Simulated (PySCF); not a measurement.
Gas-phase reaction: 2 WO2F2 + 3 O2 = W2O6 + 4 FO

Computed with PySCF (xtb for GFN2) and rigid-rotor harmonic-oscillator thermochemistry at 1 bar. † marks an energy on the PBE0/def2-TZVP geometry and frequencies; other levels use their own. Open shells (unrestricted): O2 (multiplicity 3), FO (multiplicity 2); the rest are closed-shell singlets. GFN2 has no spin-polarisation term. Spin-orbit splitting is ignored; it lowers the true energy and changes the entropy of FO. B3LYP is the form with VWN-RPA correlation. W: scalar-relativistic def2 core potential, no spin-orbit coupling. WO2F2, W2O6: computed as isolated molecules; such fragments, hydroxides, amides, oligomers or adducts are transient or little studied in the gas. Warning, point group unlike the PBE0 one: WO2F2 (GFN2-xTB).

LDA/def2-TZVP† gives ΔH°(298 K) = 1308 kJ.

Problem. What do PBE0/def2-TZVP, B3LYP/def2-TZVP†, GFN2-xTB give?

Solution. PBE0/def2-TZVP: 1292 kJ; B3LYP/def2-TZVP†: 1290 kJ; GFN2-xTB: 1087 kJ. For scale, ΔH°(298 K) is 1308 kJ at this level, 1272 kJ at ωB97M-V/def2-TZVP†, and runs from 1087 to 1440 kJ over the 17 levels computed.
